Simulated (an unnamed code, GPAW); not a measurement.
# 1T-TiSTe monolayer in an electric field, part 3 of 3

How does 1T-TiSTe monolayer screen a perpendicular field?

GPAW 26.7.0 and the unnamed code; unnamed-code plane waves; layer without images along its normal, relaxation of atoms and in-plane cell (the session's first sound run).

So far. Step 5 (In a field): The dipole is now -0.0573 e Å, against -0.024 in the run without a field. Step 8 (Field on): The dipole is now 0.00926 e Å, against -0.024 in the run without a field.

## 9. Field on

Level of this step: GPAW, PAW setups; slab in vacuum (GPAW).

The input, run.py:

```python
import json
import numpy as np
from ase import Atoms
from gpaw import GPAW, PW
from gpaw.external import ConstantElectricField

slab = Atoms(
    ['Te', 'Ti', 'S'],
    positions=[
        [1.79850, 1.03836, 7.00000],
        [-0.00000, 0.00000, 8.89661],
        [-0.00000, 2.07673, 10.10814]],
    cell=[[3.597, -0.0, 0.0], [-1.7985, 3.11509, -0.0], [0.0, -0.0, 17.1081]],
    pbc=[True, True, False])

slab.calc = GPAW(mode=PW(400), xc='PBE', kpts={'size': (9, 9, 1), 'gamma': True},
                 occupations={'name': 'fermi-dirac', 'width': 0.05}, nbands='140%',
                 convergence={'density': 1e-05}, maxiter=200,
                 poissonsolver={'dipolelayer': 'xy'},
                 external=ConstantElectricField(0.2, [0, 0, 1]),
                 symmetry={'tolerance': 1e-3}, txt='slab.txt')
result = {}
energy = slab.get_potential_energy()
fermi = slab.calc.get_fermi_level()
v = slab.calc.get_electrostatic_potential().mean((0, 1)) - fermi
n = slab.calc.get_pseudo_density().mean((0, 1))
L = slab.cell[2, 2]
z = np.arange(len(v)) * L / len(v)
low, high = slab.positions[:, 2].min(), slab.positions[:, 2].max()
below, above = np.interp([low - 4.8, high + 4.8], z, v)
slopes = [np.interp(x, z, np.gradient(v, z)) for x in (low - 4.8, high + 4.8)]
eps = np.array([[slab.calc.get_eigenvalues(k, s) for k in range(len(slab.calc.get_ibz_k_points()))]
                for s in range(slab.calc.get_number_of_spins())]) - fermi
top, bottom = eps[eps < 0].max(), eps[eps > 0].min()
dipole = slab.get_dipole_moment()[2]
print(f'energy {energy:.4f} eV, Fermi level {fermi:.4f} eV, dipole {dipole:.5f} e A')
print(f'potential 4.8 A off the faces, from the Fermi level: lower {below:.4f} eV, upper {above:.4f} eV')
print(f'slope of the potential there: lower {slopes[0]:.5f}, upper {slopes[1]:.5f} eV/A')
print(f'nearest levels on the mesh: {top:.4f} and {bottom:.4f} eV')
print('magnetic moment', round(slab.get_magnetic_moment(), 3))
result.update(energy=energy, fermi=fermi, dipole=dipole, below=below, above=above, slopes=slopes, edges=[top, bottom],
              z=z.tolist(), v=v.tolist(), n=n.tolist(), positions=slab.positions.tolist(),
              forces=slab.get_forces(apply_constraint=False).tolist(), moments=slab.get_magnetic_moments().tolist())
json.dump(result, open('result.json', 'w'))
```

On the command line:

```sh
$ OMP_NUM_THREADS=1 OPENBLAS_NUM_THREADS=1 python run.py
```

What it wrote:

```text
energy -16.9699 eV, Fermi level -0.7746 eV, dipole 0.04258 e A
potential 4.8 A off the faces, from the Fermi level: lower 5.2772 eV, upper 4.5898 eV
slope of the potential there: lower -0.00033, upper -0.00004 eV/A
nearest levels on the mesh: -0.1322 and 0.0485 eV
magnetic moment 0.0
```

The dipole is now 0.0426 e Å, against -0.024 in the run without a field.

## 10. In a field

Edit run.py of step 9 so:

```diff
@@ -19,3 +19,3 @@
                  poissonsolver={'dipolelayer': 'xy'},
-                 external=ConstantElectricField(0.2, [0, 0, 1]),
+                 external=ConstantElectricField(0.3, [0, 0, 1]),
                  symmetry={'tolerance': 1e-3}, txt='slab.txt')
```

What it wrote:

```text
energy -16.9759 eV, Fermi level -0.7864 eV, dipole 0.07595 e A
potential 4.8 A off the faces, from the Fermi level: lower 5.5662 eV, upper 4.3399 eV
slope of the potential there: lower -0.00041, upper -0.00004 eV/A
nearest levels on the mesh: -0.1361 and 0.0498 eV
magnetic moment 0.0
```

The dipole is now 0.0760 e Å, against -0.024 in the run without a field.

## 11. The series

The members are put on one axis.

This step: induced dipole against applied field (GPAW 26.7.0).

Table of dipole along the normal by field:

```
field (V/Å)  dipole along the normal (e·Å)
     -0.200                        -0.0905
     -0.100                        -0.0573
     -0.050                        -0.0406
      0.000                        -0.0243
      0.050                       -0.00738
      0.100                        0.00926
      0.200                         0.0426
      0.300                         0.0760
```

## 12. A changed run

One more run, with changed settings.

This step: GPAW, PAW setups; slab in vacuum (GPAW 26.7.0).

Edit run.py of step 10 so:

```diff
@@ -4,3 +4,2 @@
 from gpaw import GPAW, PW
-from gpaw.external import ConstantElectricField
 
@@ -16,6 +15,5 @@
 slab.calc = GPAW(mode=PW(400), xc='PBE', kpts={'size': (9, 9, 1), 'gamma': True},
-                 occupations={'name': 'fermi-dirac', 'width': 0.05}, nbands='140%',
-                 convergence={'density': 1e-05}, maxiter=200,
+                 occupations={'name': 'fermi-dirac', 'width': 2.0}, nbands='140%',
+                 convergence={'density': 1e-05}, maxiter=50,
                  poissonsolver={'dipolelayer': 'xy'},
-                 external=ConstantElectricField(0.3, [0, 0, 1]),
                  symmetry={'tolerance': 1e-3}, txt='slab.txt')
```

What it wrote:

```text
energy -18.2157 eV, Fermi level -0.5685 eV, dipole -0.02972 e A
potential 4.8 A off the faces, from the Fermi level: lower 4.5818 eV, upper 5.0595 eV
slope of the potential there: lower -0.00531, upper 0.00189 eV/A
nearest levels on the mesh: -0.6105 and 0.0045 eV
magnetic moment 0.0
```

The run finished. A setting was moved off its sound value on purpose, so it serves as a test and not as the result.

The fault put into the input: a smearing of electronvolts (width = 2.0).

The two runs compared:

```
                     quantity   this run  sound run  difference
dipole along the normal (e·Å)  -0.029716  -0.024268    -0.00545
     upper work function (eV)     5.0595     5.0924     -0.0329
     lower work function (eV)     4.5818     4.7045      -0.123
```

One result that differs is the dipole along the normal, -0.0297 e·Å against -0.0243 e·Å.

## 13. Summary of results

```
work function, upper and lower face            : 5.092 and 4.704 eV
dipole along the normal                        : -0.0243 e Å
induced dipole per field                       : 0.333 e Å per V/Å
out-of-plane polarisability per area, α/(ε0 A) : 5.38 Å
```

In words: The field induces 0.333 e Å per V/Å, a polarisable thickness α/(ε0 A) of 5.38 Å beside 3.11 Å between the outermost nuclei. A perfect conductor would give the distance between its two image planes; a dielectric of thickness t gives t(1 - 1/ε). The two faces differ by 0.39 eV, the step that the slab's dipole makes (e p/(ε0 A) gives 0.39 eV), so the dipole layer is needed. The induced dipole is linear in the field over this range. The runs had no spin polarisation, so a magnetic state, which thin layers of d-metal atoms can have, wasn't tested. The layer's cell and atoms come from the relaxation; spin-orbit coupling and temperature are left out.

[Logs are printed without paths, hosts, clocks, repeated set-up lines and the standing remarks that a program may print on its own settings, such as how far it seeks lower states.]

[Hosts, paths, dates, database ids (printed as entryN), source tags and the programs' standing remarks are cut or masked in the printed files.]
